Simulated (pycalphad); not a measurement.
Computed with pycalphad from the COST 507 light-alloy database (1999), at 1 atm. The database dates from 1999; later assessments differ in places, in temperatures and in the compounds included. Diffusion is slow at the low end, where real alloys seldom reach equilibrium.

Molar enthalpy of Ta-0.78Ti (at.%) in equilibrium (SER reference):

| T (°C) | H (kJ/mol) | phases |
|---|---|---|
| 3227 | 140.06 | LIQUID |
| 3077 | 133.81 | LIQUID |
| 3027 | 131.72 | LIQUID |
| 2977 | 93.24 | BCC_A2 |
| 2927 | 91.07 | BCC_A2 |
| 2777 | 84.82 | BCC_A2 |
| 2627 | 78.91 | BCC_A2 |
| 2477 | 73.31 | BCC_A2 |
| 2327 | 67.96 | BCC_A2 |
| 2177 | 62.81 | BCC_A2 |
| 2027 | 57.83 | BCC_A2 |
| 1877 | 52.99 | BCC_A2 |
| 1727 | 48.28 | BCC_A2 |
| 1577 | 43.67 | BCC_A2 |
| 1427 | 39.15 | BCC_A2 |
| 1277 | 34.70 | BCC_A2 |
| 1127 | 30.31 | BCC_A2 |
| 977 | 25.97 | BCC_A2 |
| 827 | 21.69 | BCC_A2 |
| 677 | 17.48 | BCC_A2 |
| 527 | 13.34 | BCC_A2 |
| 377 | 9.29 | BCC_A2 |
| 227 | 5.32 | BCC_A2 |

Cooling from 3027 °C to 2977 °C, across the freezing range, releases 38.5 kJ/mol, or 214 J/g. The slope is 42 J/(mol K) in the liquid and 43 J/(mol K) just below the solidus, where it includes any heat of precipitation. Liquidus 3005 °C, solidus 2986 °C. Changes were sought between steps of 50 K, so a narrower field can be missed.

BCC_A2 is bcc.
